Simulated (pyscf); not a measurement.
Optimised with ωB97X-D3(BJ)/def2-SVP in PySCF. Correlated levels are frozen-core, on RHF or UHF. ΔMP2 is the change of the MP2 total energy from the triple- to the quadruple-zeta basis.

Question: List the bond dissociation enthalpies at 298 K of HO–AlH₂ (SMILES [OH][AlH2]) from CCSD(T)/def2-TZVPP + ΔMP2(QZVPP), from the weakest bond up.

Answer: Al–H to [HO–AlH]• + H•: 84.8 kcal/mol; H–O to •O–AlH₂ + H•: 120.6 kcal/mol; Al–O to OH• + AlH₂•: 130.2 kcal/mol. Ring and multiple bonds, and those that leave no two simple radicals, are not listed. The radicals are drawn with the spin at the cut bond; how far it spreads was not checked. •O–AlH₂ lies 34.3 kcal/mol over its isomer [HO–AlH]•, and others may lie lower still (electronic energy, ωB97M-D3(BJ)). Other isomers of [HO–AlH]• were not searched in full and may lie lower. The CCSD(T) − MP2 part came from the unnamed code, without density fitting, on the same reference. Left out: the spin-orbit lowering of OH.
